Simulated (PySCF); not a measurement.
Gas-phase reaction: 3 CHCl2 + CH3 = C2Cl4 + 2 CH3Cl

Energies from PySCF (xtb for GFN2), thermal terms from the rigid-rotor harmonic-oscillator model, ideal gas at 1 bar. † marks an energy on the PBE0/def2-TZVP geometry and frequencies; other levels use their own. MP2 and CCSD(T) freeze the core. 6-31G* has spherical d functions here. Open shells (unrestricted): CHCl2 (multiplicity 2), CH3 (multiplicity 2); the rest are closed-shell singlets. GFN2 has no spin-polarisation term. B3LYP is the form with VWN-RPA correlation. CHCl2: computed as isolated molecules; such fragments, hydroxides, amides, oligomers or adducts are transient or little studied in the gas. MP2 isn't extrapolated to the basis-set limit. CCSD(T) isn't extrapolated to the basis-set limit.

```
level               ΔH°(298 K), kJ
------------------  --------------
B3LYP/6-31G*                  -562
CCSD(T)/def2-SVP†       (withheld)
GFN2-xTB                      -750
HF/def2-TZVP†           (withheld)
M06-2X/def2-TZVP†             -599
MP2/def2-TZVPP†         (withheld)
PBE0/def2-QZVP†               -545
PBE0/def2-SVP†                -561
ωB97M-V/def2-TZVP†      (withheld)
ωB97X-V/def2-TZVP†            -578
```

Problem. Some entries are withheld; supply them.

Solution. 
- CCSD(T)/def2-SVP†, ΔH°(298 K), kJ: -585
- HF/def2-TZVP†, ΔH°(298 K), kJ: -363
- MP2/def2-TZVPP†, ΔH°(298 K), kJ: -639
- ωB97M-V/def2-TZVP†, ΔH°(298 K), kJ: -592
